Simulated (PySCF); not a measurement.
Precursor series Sc F-NH2. All species are isolated molecules in the gas phase. One relaxed conformer stands for each flexible species; it need not be the lowest.

The numbers are results of PySCF with PBE-D3(BJ)/def2-TZVP // BP86-D3(BJ)/def2-SVP, not measurements. 

```tsv
species	LUMO (eV)	mean distance from the central atom to its bonded neighbours (Å)	HOMO–LUMO gap (eV)	charge on the central atom (Mulliken) (e)
0 of 3 F replaced by NH2 ([Sc(F)3])	-3.48	1.832	5.70	1.36
1 of 3 F replaced by NH2 ([Sc(F)2(NH2)])	-2.79	1.884	3.38	1.29
2 of 3 F replaced by NH2 ([Sc(F)(NH2)2])	-2.25	1.937	3.38	1.25
3 of 3 F replaced by NH2 ([Sc(NH2)3])	-1.80	1.992	3.39	1.23
```
